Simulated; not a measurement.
A user runs the unnamed code on SiS₂ (Ibam, 6 atoms in the cell) and asks whether the run is sound. The aim is a self-consistent single point with DFT, PBE, plane waves, PAW files.

Cell that was meant: a = 6.3829 Å, b = 6.3829 Å, c = 6.3829 Å, α = 125.98°, β = 78.26°, γ = 128.01°.

Part of the input:

Input for the unnamed code:
```yaml
    - { symbol: S, position: [0.61525000, 0.29856000, 0.91381000] }
    - { symbol: S, position: [0.38475000, 0.70144000, 0.08619000] }
basis:
  ecutwfc: 210.0
kpoints:
  mp_grid:
    grid: [6, 6, 6]
```

Output (repeated stretches shortened):

```
   [... lines left out ...]
Symmetry: 8 space group operations
Space group: Ibam (ITA 72), of the structure as read, at distance tolerance 5.4e-5 Å
k-points: 46 of 216
Initial density: superposition of atomic densities (chi_scale 0.1, normalization cell, long waves kept (reshape's long-wave potential 0.03 eV rms))
Initial wavefunctions: pseudopotential atomic-orbital guess
Eigensolver: davidson
Functional: x = pbe(κ = 0.804, μ = 0.2195149727645171), c = pbe(β = 0.06672455060314922)
SCF iter   1: F=—  HF=-4883.229155 eV  |F-HF|=—  |Δ(HF+E_count)|=         —  Δρ=4.03e-2  dr2=2.96e0  ethr=3.10e-3  ⟨swp⟩=8.2  Hψ=6611  notcnv=0
all-band conjugate gradients solve this SCF's bands
preconditioner: auto → Resta (q_TF=auto, 2.085 Å⁻¹)
SCF iter   2: F=—  HF=-4882.493433 eV  |F-HF|=—  |Δ(HF+E_count)|=   7.36e-1  Δρ=2.06e-2  dr2=6.68e-1  ethr=3.10e-3  ⟨swp⟩=3.6  Hψ=2331  notcnv=0  defer=75
   [... lines left out ...]
SCF iter   6: F=—  HF=-4882.360396 eV  |F-HF|=—  |Δ(HF+E_count)|=   3.67e-4  Δρ=1.04e-4  dr2=3.81e-5  ethr=5.97e-7  ⟨swp⟩=2.2  Hψ=1679  notcnv=0  defer=75
SCF iter   7: F=—  HF=-4882.360143 eV  |F-HF|=—  |Δ(HF+E_count)|=   2.53e-4  Δρ=1.52e-5  dr2=5.94e-7  ethr=1.19e-7  ⟨swp⟩=2.0  Hψ=1506  notcnv=0  defer=75
SCF iter   8: F=-4882.360144 eV  HF=-4882.360144 eV  |F-HF|=2.27e-8  |Δ(HF+E_count)|=   7.80e-7  Δρ=4.61e-6  dr2=6.04e-8  ethr=3.13e-10  ⟨swp⟩=13.9  Hψ=5992  notcnv=0
SCF 1 converged in 8 iterations: F = -4882.360144 eV  dr2 = 6.04e-8
Free energy (F): -4882.360144 eV
Internal energy: -4882.360144 eV  (E = F + TS)
E sigma→0 (E₀):  -4882.360144 eV
Fermi energy:    3.628139 eV
--- Forces (eV/Å), atoms counted from 1 ---
  atom   1  Si     0.00000000    -0.00000000     0.00000000
  atom   2  Si    -0.00000000     0.00000000     0.00000000
  atom   3  S      0.01467871     0.01881676     0.00000000
  atom   4  S     -0.01467871    -0.01881676     0.00000000
  atom   5  S      0.01467871    -0.01881676     0.00000000
  atom   6  S     -0.01467871     0.01881676     0.00000000
--- Stress (GPa, compression-positive) ---
        0.581878      -0.000000      -0.000000
       -0.000000       0.666451       0.000000
       -0.000000       0.000000       0.310360
  P = ⅓ Tr σ = 0.5196 GPa (5.196 kbar)
  The stress holds the Pulay correction. Without it, at fixed plane waves, as pw.x and ABINIT print it: P = -5.4494 GPa
```

Problem. Is anything amiss in this input, and did it matter?

Solution. The run is not sound. The fault is a basis or grid far too coarse for these potentials. Far below the cutoff that the potentials were made for, the basis cannot represent the orbitals near the nuclei, and energies, forces and above all the stress go wrong. To fix it, restore the cutoff that the potentials need and check convergence. The run converged in 8 iterations without an error; against the sound input the free energy rises by 256 meV/atom, the pressure goes from 0.33 to 0.52 GPa, the largest force goes from 0.062 to 0.024 eV/Å and the gap on the mesh goes from 2.916 to 2.961 eV. At a fixed set of plane waves, without the program's Pulay estimate, the pressure is -5.45 GPa against 0.33 GPa.

The sound input it was made from differs as follows (other fixes are possible):
```diff
-  ecutwfc: 210.0
+  ecutwfc: 420.0
```

With that input, the run converged in 8 iterations: free energy E − TS (on the zero of these files) -4883.8989 eV; top of the valence band (on the code's own zero) 2.15 eV; gap on the k-point mesh 2.92 eV; pressure 0.33 GPa; largest force (vector length) 0.062 eV/Å (DFT, PBE, plane waves, PAW files).

On the sound input: the starting cell comes from a database of computed structures (which also holds hypothetical and non-ambient phases and stackings), without a prior relaxation at this level. Its lattice was rescaled by a random factor within 2.5 % of one. The unnamed code's pressure includes its estimate of the finite-basis (Pulay) stress.
